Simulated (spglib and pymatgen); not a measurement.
```cif
data_Cu8Ho6Sn8
_chemical_formula_sum 'Ho6 Cu8 Sn8'
_space_group_name_H-M_alt 'C2/m'
_space_group_IT_number 12
_space_group_name_Hall '-C 2y'
_cell_length_a 16.12103
_cell_length_b 4.42887
_cell_length_c 6.90007
_cell_angle_alpha 90.000
_cell_angle_beta 115.137
_cell_angle_gamma 90.000
loop_
_atom_site_label
_atom_site_type_symbol
_atom_site_symmetry_multiplicity
_atom_site_Wyckoff_symbol
_atom_site_fract_x
_atom_site_fract_y
_atom_site_fract_z
_atom_site_occupancy
Ho1 Ho 2 a 0.00000 0.00000 0.00000 1
Ho2 Ho 4 i 0.13164 0.00000 0.63679 1
Cu1 Cu 4 i 0.33303 0.00000 0.01747 1
Cu2 Cu 4 i 0.32486 0.00000 0.63407 1
Sn1 Sn 4 i 0.21638 0.00000 0.21012 1
Sn2 Sn 4 i 0.00341 0.50000 0.30043 1
```

**Question.** Compute the powder pattern for Cu Kα radiation (λ = 1.54184 Å).

**Answer.** Simulated powder pattern, Cu Kα, λ = 1.54184 Å (kinematic, ideal powder, no thermal factors, no anomalous dispersion; the 30 strongest lines at most, above 1 %, up to 2θ = 90°):

```
2θ (°)  d (Å)  I/Imax (%)       hkl
------  -----  ----------  --------
25.82   3.450          20  (-2 0 2)
27.23   3.275          12     (310)
33.29   2.692          24     (401)
33.37   2.685          33  (-6 0 1)
33.48   2.677          97  (-1 1 2)
33.51   2.674         100  (-3 1 2)
34.36   2.610         100     (311)
34.43   2.605         100  (-5 1 1)
36.96   2.432          33     (600)
37.83   2.378          11     (112)
40.75   2.214          85     (020)
43.46   2.082          23     (003)
43.59   2.076          24  (-6 0 3)
45.50   1.993          23     (312)
45.64   1.988          17  (-7 1 2)
46.22   1.964          10  (-5 1 3)
53.09   1.725          17  (-4 0 4)
53.59   1.710          12     (421)
53.65   1.708          17  (-6 2 1)
55.60   1.653          10  (-9 1 2)
56.17   1.637          19     (620)
61.09   1.517          17     (023)
61.19   1.515          17  (-6 2 3)
69.01   1.361          15  (-4 2 4)
69.55   1.352          11  (-1 3 2)
69.57   1.351          12  (-3 3 2)
70.08   1.343          12     (331)
70.12   1.342          12  (-5 3 1)
76.84   1.241          14  (-1 1 5)
77.04   1.238          18  (-9 1 5)
```

Coordinates from mp-1103249 of the Materials Project (computed, not measured). Worked out with spglib and pymatgen to 0.01 Å.
